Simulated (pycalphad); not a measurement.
CALPHAD calculation (pycalphad, COST 507 light-alloy database (1999)), 1 atm. The database dates from 1999; later assessments differ in places, in temperatures and in the compounds included. Amounts are mole fractions of atoms.

Question: Compare equilibrium and Scheil-Gulliver solidification of Al-23.58Sn-3.478Zn (wt.%).

Answer: Both start at the liquidus, 893 K. In full equilibrium the last liquid goes at 489 K (range 404 K), and at 460 K the alloy holds fcc + bct (Sn). With no diffusion in the solid (Scheil-Gulliver, steps of 2 K) the liquid lasts to an invariant point at 471 K (range 422 K), where the last 0.06 of it freezes; the solid then holds fcc 0.93, bct (Sn) 0.07, hcp (Zn) 0.01.

```json
[
 {"last step ahead of the change, T (K)": "893", "liquid left there": "1.00", "liquid composition there (wt.%)": "23.6 Sn, 3.5 Zn", "solids forming below it": "fcc"},
 {"last step ahead of the change, T (K)": "476", "liquid left there": "0.08", "liquid composition there (wt.%)": "92.9 Sn, 6.8 Zn", "solids forming below it": "bct (Sn) + fcc"},
 {"last step ahead of the change, T (K)": "471", "liquid left there": "0.06", "liquid composition there (wt.%)": "91.8 Sn, 7.9 Zn", "solids forming below it": "bct (Sn) + fcc + hcp (Zn)"}
]
```
Solids once formed stay as they are in this model, so peritectic reactions do not proceed; the changes are located to one step.
